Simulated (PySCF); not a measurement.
Gas-phase reaction: I₂ + H₂O₂ = 2 HOI

Energies from PySCF, thermal terms from the rigid-rotor harmonic-oscillator model, ideal gas at 1 bar. † marks an energy on the PBE0/def2-TZVP geometry and frequencies. MP2 freezes the core. All species are closed-shell singlets. B3LYP is the form with VWN-RPA correlation. I: scalar-relativistic def2 core potential, no spin-orbit coupling. MP2 isn't extrapolated to the basis-set limit.

```csv
level,"ΔH°(298 K), kJ"
B3LYP/def2-TZVP†,-45
HF/def2-TZVP†,-30
M06-2X/def2-TZVP†,-33
MP2/def2-TZVPP†,[?]
LDA/def2-TZVP†,[?]
ωB97M-V/def2-TZVP†,-43
ωB97X-V/def2-TZVP†,[?]
```

Complete the blanks.


- MP2/def2-TZVPP†, ΔH°(298 K), kJ: -53
- LDA/def2-TZVP†, ΔH°(298 K), kJ: -41
- ωB97X-V/def2-TZVP†, ΔH°(298 K), kJ: -42
